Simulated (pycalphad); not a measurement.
Source of the numbers: pycalphad with the COST 507 light-alloy database (1999); pressure 1 atm. No gas phase is included, though pure Mg would boil below 1650 K. These are 1990s assessments: newer ones move some temperatures and phases. Not assessed as a whole: an extrapolation from subsystems, which can miss ternary compounds. Kinetics are ignored, which matters at the lower temperatures.

Problem. How does the equilibrium phase assembly of Mg-10.14Mn-5.49Cr-0.9733Al (wt.%) change on cooling from 1650 K to 350 K?

Solution. 
```
T (K)              phases above                        phases below
-----  ------------------------  ----------------------------------
977.5           BCC_A2 + LIQUID            BCC_A2 + CR3MN5 + LIQUID
922.9  BCC_A2 + CR3MN5 + LIQUID            BCC_A2 + CR3MN5 + HCP_A3
788.2  BCC_A2 + CR3MN5 + HCP_A3  BCC_A2 + CR3MN5 + CUB_A13 + HCP_A3
```
Changes were sought between steps of 25 K, so a narrower field can be missed. At the top of the range, 1650 K, the alloy is not yet fully liquid: it holds LIQUID + BCC_A2.

Database names, with the compositions (at.%) that they take in these runs: CR3MN5: Mn 62 Cr 38. BCC_A2 is bcc; HCP_A3 is hcp; CUB_A13 is β-Mn.
